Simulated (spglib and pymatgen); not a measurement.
# Nd$_{4}$CdPd: a form to analyse

Here is the system:

```cif
data_Cd4Nd16Pd4
_chemical_formula_sum 'Nd16 Cd4 Pd4'
_space_group_name_H-M_alt 'P 1'
_space_group_IT_number 1
_cell_length_a 9.99206
_cell_length_b 9.99206
_cell_length_c 9.99206
_cell_angle_alpha 60.000
_cell_angle_beta 60.000
_cell_angle_gamma 60.000
loop_
_space_group_symop_operation_xyz
  'x, y, z'
loop_
_atom_site_label
_atom_site_type_symbol
_atom_site_fract_x
_atom_site_fract_y
_atom_site_fract_z
_atom_site_occupancy
Nd1 Nd 0.64837 0.05489 0.64837 1
Nd2 Nd 0.64837 0.64837 0.05489 1
Nd3 Nd 0.64837 0.64837 0.64837 1
Nd4 Nd 0.05489 0.64837 0.64837 1
Nd5 Nd 0.80748 0.19252 0.19252 1
Nd6 Nd 0.80748 0.80748 0.19252 1
Nd7 Nd 0.19252 0.80748 0.80748 1
Nd8 Nd 0.19252 0.19252 0.80748 1
Nd9 Nd 0.19252 0.80748 0.19252 1
Nd10 Nd 0.80748 0.19252 0.80748 1
Nd11 Nd 0.43546 0.06454 0.06454 1
Nd12 Nd 0.43546 0.43546 0.06454 1
Nd13 Nd 0.06454 0.43546 0.43546 1
Nd14 Nd 0.06454 0.06454 0.43546 1
Nd15 Nd 0.06454 0.43546 0.06454 1
Nd16 Nd 0.43546 0.06454 0.43546 1
Cd1 Cd 0.42015 0.73955 0.42015 1
Cd2 Cd 0.42015 0.42015 0.73955 1
Cd3 Cd 0.42015 0.42015 0.42015 1
Cd4 Cd 0.73955 0.42015 0.42015 1
Pd1 Pd 0.85614 0.43158 0.85614 1
Pd2 Pd 0.85614 0.85614 0.43158 1
Pd3 Pd 0.85614 0.85614 0.85614 1
Pd4 Pd 0.43158 0.85614 0.85614 1
```

Find the space group, the conventional cell and the occupied Wyckoff positions.

Cubic, point group -43m, Pearson symbol cF96; the primitive cell holds 24 atoms. Sites, in one of the equivalent choices of origin:

Space group F-43m (No. 216); a = 14.1309 Å, b = 14.1309 Å, c = 14.1309 Å, α = 90.00°, β = 90.00°, γ = 90.00°

| atom | site | symmetry | x | y | z |
|---|---|---|---|---|---|
| Nd | 16e | .3m | 0.3516 | 0.3516 | 0.3516 |
| Nd | 24f | 2.mm | 0.0000 | 0.0000 | 0.1925 |
| Nd | 24g | 2.mm | 0.2500 | 0.2500 | 0.5645 |
| Cd | 16e | .3m | 0.5798 | 0.5798 | 0.5798 |
| Pd | 16e | .3m | 0.1439 | 0.1439 | 0.1439 |

Structure: Materials Project mp-1209976, relaxed with DFT. Analysis: spglib and pymatgen, 0.01 Å.
